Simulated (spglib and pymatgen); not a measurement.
A powder of CrAuO$_{2}$ is trigonal.

Simulated powder pattern, Cu Kα, λ = 1.54184 Å (kinematic, ideal powder, no thermal factors, no anomalous dispersion; the 18 strongest lines at most, above 1 %, up to 2θ = 90°):

```csv
2θ (°),I/Imax (%)
14.49,61
29.21,48
34.70,47
35.75,100
39.72,56
42.49,13
44.45,8.6
49.27,15
53.16,37
61.51,24
61.81,22
63.56,11
69.52,25
73.23,12
75.75,8.9
79.00,9.8
82.34,7.4
85.61,9.2
```

### Question
Assign Miller indices and find the cell.

### Answer
Centring R, a = b = 3.015 Å, c = 18.343 Å, α = β = 90.00°, γ = 120.00°. Lines: 14.49° (0003), 29.21° (0006), 34.70° (1 0 -1 1), 35.75° (0 1 -1 2), 39.72° (1 0 -1 4), 42.49° (0 1 -1 5), 44.45° (0009), 49.27° (1 0 -1 7), 53.16° (0 1 -1 8), 61.51° (1 1 -2 0), 61.81° (1 0 -1 10), 63.56° (1 1 -2 3), 69.52° (1 1 -2 6), 73.23° (2 0 -2 2), 75.75° (0 2 -2 4), 79.00° (1 1 -2 9), 82.34° (0 1 -1 14), 85.61° (2 0 -2 8). The structure behind the pattern has space group R-3m, hexagonal axes (No. 166); the lines alone need not fix it.

Structure: Materials Project mp-996996, relaxed with DFT. Analysis: spglib and pymatgen, 0.01 Å.
